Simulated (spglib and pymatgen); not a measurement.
**DyMoC2: one structure**

```cif
data_C8Dy4Mo4
_chemical_formula_sum 'Dy4 Mo4 C8'
_space_group_name_H-M_alt 'Pnma'
_space_group_IT_number 62
_space_group_name_Hall '-P 2ac 2n'
_cell_length_a 5.70465
_cell_length_b 3.39895
_cell_length_c 10.79400
_cell_angle_alpha 90.000
_cell_angle_beta 90.000
_cell_angle_gamma 90.000
loop_
_space_group_symop_operation_xyz
  'x, y, z'
  '-x, -y, -z'
  '-x+1/2, -y, z+1/2'
  'x+1/2, y, -z+1/2'
  'x+1/2, -y+1/2, -z+1/2'
  '-x+1/2, y+1/2, z+1/2'
  '-x, y+1/2, -z'
  'x, -y+1/2, z'
loop_
_atom_site_label
_atom_site_type_symbol
_atom_site_symmetry_multiplicity
_atom_site_Wyckoff_symbol
_atom_site_fract_x
_atom_site_fract_y
_atom_site_fract_z
_atom_site_occupancy
Dy1 Dy 4 c 0.08520 0.25000 0.13757 1
Mo1 Mo 4 c 0.09698 0.75000 0.39072 1
C1 C 4 c 0.15931 0.25000 0.75295 1
C2 C 4 c 0.22356 0.25000 0.48443 1
```

Task: Which lines does a powder of this crystal give with Cu Kα radiation (λ = 1.54184 Å)?

Result: Simulated powder pattern, Cu Kα, λ = 1.54184 Å (kinematic, ideal powder, no thermal factors, no anomalous dispersion; the 30 strongest lines at most, above 1 %, up to 2θ = 90°):

| 2θ (°) | d (Å) | I/Imax (%) | hkl |
|---|---|---|---|
| 17.58 | 5.044 | 3.2 | (101) |
| 27.51 | 3.242 | 4.9 | (011) |
| 29.35 | 3.043 | 12 | (103) |
| 31.36 | 2.852 | 6.6 | (200) |
| 31.75 | 2.819 | 21 | (111) |
| 32.47 | 2.758 | 32 | (201) |
| 33.20 | 2.699 | 31 | (004) |
| 34.94 | 2.568 | 100 | (112) |
| 39.76 | 2.267 | 17 | (113) |
| 40.35 | 2.235 | 20 | (203) |
| 46.32 | 1.960 | 6.6 | (204) |
| 50.05 | 1.822 | 6.3 | (015) |
| 52.73 | 1.736 | 5.5 | (115) |
| 53.21 | 1.721 | 8.7 | (205) |
| 53.95 | 1.699 | 12 | (020) |
| 56.07 | 1.640 | 19 | (311) |
| 60.44 | 1.532 | 16 | (116) |
| 61.54 | 1.507 | 13 | (313) |
| 62.38 | 1.489 | 3.2 | (107) |
| 62.61 | 1.484 | 2.8 | (123) |
| 64.40 | 1.447 | 9.1 | (221) |
| 64.84 | 1.438 | 9.2 | (024) |
| 66.08 | 1.414 | 3.7 | (401) |
| 67.43 | 1.389 | 3.8 | (216) |
| 69.48 | 1.353 | 7.5 | (223) |
| 69.69 | 1.349 | 3.2 | (008) |
| 71.74 | 1.316 | 5.5 | (315) |
| 73.79 | 1.284 | 3.2 | (224) |
| 79.20 | 1.209 | 5.4 | (225) |
| 86.07 | 1.130 | 4.9 | (317) |

The structure is the DFT-relaxed one (GGA, GGA+U or r2SCAN) of Materials Project entry mp-1189253. Worked out with spglib and pymatgen to 0.01 Å.
